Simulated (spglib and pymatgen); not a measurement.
An unreduced description of a crystal follows.

```cif
data_Pr2Zn22
_chemical_formula_sum 'Pr2 Zn22'
_space_group_name_H-M_alt 'P 1'
_space_group_IT_number 1
_cell_length_a 16.96615
_cell_length_b 14.87060
_cell_length_c 8.16796
_cell_angle_alpha 155.547
_cell_angle_beta 135.674
_cell_angle_gamma 28.779
loop_
_space_group_symop_operation_xyz
  'x, y, z'
loop_
_atom_site_label
_atom_site_type_symbol
_atom_site_fract_x
_atom_site_fract_y
_atom_site_fract_z
_atom_site_occupancy
Pr1 Pr 0.23485 0.55283 0.11170 1
Pr2 Pr 0.73485 0.80283 0.11170 1
Zn1 Zn 0.73485 0.30283 0.11170 1
Zn2 Zn 0.81804 0.21069 0.42165 1
Zn3 Zn 0.23485 0.05283 0.11170 1
Zn4 Zn 0.65166 0.06712 0.80175 1
Zn5 Zn 0.06270 0.96603 0.17699 1
Zn6 Zn 0.15166 0.21026 0.58803 1
Zn7 Zn 0.06270 0.65608 0.39071 1
Zn8 Zn 0.48485 0.67783 0.11170 1
Zn9 Zn 0.15166 0.14497 0.80175 1
Zn10 Zn 0.56270 0.32289 0.39071 1
Zn11 Zn 0.40700 0.55644 0.04641 1
Zn12 Zn 0.56270 0.79922 0.17699 1
Zn13 Zn 0.90700 0.69958 0.83269 1
Zn14 Zn 0.90700 0.38963 0.04641 1
Zn15 Zn 0.40700 0.03277 0.83269 1
Zn16 Zn 0.98485 0.67783 0.61170 1
Zn17 Zn 0.48485 0.67783 0.61170 1
Zn18 Zn 0.65166 0.78811 0.58803 1
Zn19 Zn 0.98485 0.17783 0.11170 1
Zn20 Zn 0.31804 0.28854 0.42165 1
Zn21 Zn 0.81804 0.14540 0.63537 1
Zn22 Zn 0.31804 0.56755 0.63537 1
```

Task: Find the space group, the conventional cell and the occupied Wyckoff positions.

Result: Tetragonal, point group 4/mmm, Pearson symbol tI48; the primitive cell holds 24 atoms. Sites, in one of the equivalent choices of origin:

Space group I4₁/amd, origin choice 1 (No. 141); a = 10.515 Å, b = 10.515 Å, c = 6.762 Å, α = 90.00°, β = 90.00°, γ = 90.00°

| atom | site | symmetry | x | y | z |
|---|---|---|---|---|---|
| Pr | 4b | -4m2 | 0.0000 | 0.0000 | 0.5000 |
| Zn | 32i | 1 | 0.2055 | 0.1223 | 0.1966 |
| Zn | 8c | .2/m. | 0.0000 | 0.2500 | 0.1250 |
| Zn | 4a | -4m2 | 0.0000 | 0.0000 | 0.0000 |

Structure: Materials Project mp-568148, relaxed with DFT. (spglib and pymatgen; tolerance 0.01 Å.)
